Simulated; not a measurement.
Input (SVWN5/def2-TZVP):

Input for the program:
```yaml
crystal:
  periodic: [false, false, false]
  atoms:
    - {symbol: Au, position_ang: [-0.00126760, -0.00826380, -0.73958970]}
    - {symbol: Au, position_ang: [2.35265535, 0.00544869, 0.36574894]}
    - {symbol: Au, position_ang: [-2.35138774, 0.00281510, 0.37384076]}
basis:
  gaussian:
    orbitals: def2-TZVP
hamiltonian:
  xc: {name: SVWN5}
magnetization: {spin_polarized: true, initial_magnetization: 1}
relax: {f_tol: 0.003, max_steps: 100}
```

Output:

```
Functional definition: SVWN5
integrals: 0.06 GiB planned
1074 factors; their error is unknown
mean field: 0.43 GiB planned
mean field evaluation 1: about -11064.8982 eV, gradient 1.8e1 eV
mean field evaluation 2: about -11058.9478 eV, gradient 4.3e1 eV
mean field evaluation 4: about -11066.0902 eV, gradient 2.9e0 eV
mean field evaluation 8: about -11066.1199 eV, gradient 7.5e-2 eV
mean field evaluation 16: about -11066.1200 eV, gradient 3.6e-5 eV
mean field evaluation 32: about -11066.1199 eV, gradient 5.8e-2 eV
mean field evaluation 64: about -11065.1375 eV, gradient 5.2e-1 eV
mean field evaluation 96: about -11065.2446 eV, gradient 2.5e-2 eV
mean field -11066.11995077 eV, -406.6724073051 hartree, gradient 3.5e-5 eV, S^2 0.750940; 10 other end points of the search recorded, 0 dependent functions left out
the calculation of the forces begins
reference -11066.11999016 eV, -406.6724087529 hartree; 29, 28 occupied and 91, 92 virtual orbitals, 1074 factors
relax step   1: F+E_penalty+E_count = -11066.11995077 eV  Δ(F+E_penalty+E_count) = +0.000e0 eV  max|allowed force component| = 8.318e-1 eV/Å  Δτ_max = 0.0000 Å  (368 SCF iters, accepted)
these checks for a lower state are left out or cut short: starts, cluster_reference, orbital_swaps, neighbouring_geometries, increment
integrals: 0.06 GiB planned
1074 factors; their error is unknown
mean field: 0.44 GiB planned
mean field -11066.21677474 eV, -406.6759655205 hartree, gradient 6.2e-6 eV, S^2 0.750945; 0 other end points of the search recorded, 0 dependent functions left out
the calculation of the forces begins
reference -11066.21681356 eV, -406.6759669473 hartree; 29, 28 occupied and 91, 92 virtual orbitals, 1074 factors
relax step   2: F+E_penalty+E_count = -11066.21677474 eV  Δ(F+E_penalty+E_count) = -9.682e-2 eV  max|allowed force component| = 3.207e-1 eV/Å  Δτ_max = 0.1031 Å  (39 SCF iters, accepted)
these checks for a lower state are left out or cut short: starts, cluster_reference, orbital_swaps, neighbouring_geometries, increment
integrals: 0.06 GiB planned
1074 factors; their error is unknown
mean field: 0.44 GiB planned
mean field -11066.22813327 eV, -406.6763829388 hartree, gradient 9.1e-6 eV, S^2 0.750921; 0 other end points of the search recorded, 0 dependent functions left out
the calculation of the forces begins
reference -11066.22817233 eV, -406.6763843744 hartree; 29, 28 occupied and 91, 92 virtual orbitals, 1074 factors
relax step   3: F+E_penalty+E_count = -11066.22813327 eV  Δ(F+E_penalty+E_count) = -1.136e-2 eV  max|allowed force component| = 1.043e-1 eV/Å  Δτ_max = 0.0528 Å  (36 SCF iters, accepted)
these checks for a lower state are left out or cut short: starts, cluster_reference, orbital_swaps, neighbouring_geometries, increment
integrals: 0.06 GiB planned
1074 factors; their error is unknown
mean field: 0.44 GiB planned
mean field -11066.23155532 eV, -406.6765086969 hartree, gradient 2.5e-5 eV, S^2 0.750903; 0 other end points of the search recorded, 0 dependent functions left out
the calculation of the forces begins
reference -11066.23159449 eV, -406.6765101365 hartree; 29, 28 occupied and 91, 92 virtual orbitals, 1074 factors
relax step   4: F+E_penalty+E_count = -11066.23155532 eV  Δ(F+E_penalty+E_count) = -3.422e-3 eV  max|allowed force component| = 6.137e-3 eV/Å  Δτ_max = 0.0645 Å  (35 SCF iters, accepted)
these checks for a lower state are left out or cut short: starts, cluster_reference, orbital_swaps, neighbouring_geometries, increment
integrals: 0.06 GiB planned
1074 factors; their error is unknown
mean field: 0.44 GiB planned
mean field evaluation 128: about -11066.2317 eV, gradient 2.7e-2 eV
mean field -11066.23167330 eV, -406.6765130326 hartree, gradient 2.4e-5 eV, S^2 0.750898; 0 other end points of the search recorded, 0 dependent functions left out
the calculation of the forces begins
reference -11066.23171251 eV, -406.6765144733 hartree; 29, 28 occupied and 91, 92 virtual orbitals, 1074 factors
relax step   5: F+E_penalty+E_count = -11066.23167330 eV  Δ(F+E_penalty+E_count) = -1.180e-4 eV  max|allowed force component| = 9.385e-4 eV/Å  Δτ_max = 0.0135 Å  (34 SCF iters, accepted)
integrals: 0.06 GiB planned
1074 factors; their error is unknown
mean field: 0.44 GiB planned
mean field evaluation 160: about -11065.1824 eV, gradient 8.0e0 eV
mean field evaluation 192: about -11065.5928 eV, gradient 6.0e-1 eV
mean field evaluation 224: about -11066.2123 eV, gradient 2.0e0 eV
mean field -11066.23167330 eV, -406.6765130326 hartree, gradient 2.4e-5 eV, S^2 0.750898; 12 other end points of the search recorded, 0 dependent functions left out
the calculation of the forces begins
reference -11066.23171251 eV, -406.6765144733 hartree; 29, 28 occupied and 91, 92 virtual orbitals, 1074 factors
Total energy: -11066.23171251 eV, -406.6765144733 hartree
Atom 0 at    -0.000979    -0.006381    -0.571060 Å, force     0.000001     0.000008     0.000729 eV/Å
Atom 1 at     2.345036     0.004503     0.281497 Å, force     0.000937    -0.000004    -0.000366 eV/Å
Atom 2 at    -2.344057     0.001878     0.289563 Å, force    -0.000938    -0.000005    -0.000363 eV/Å
Dipole moment:     0.000108     0.000707     0.063285 e Å
```

The spin state was set by rule; other spins were not relaxed.
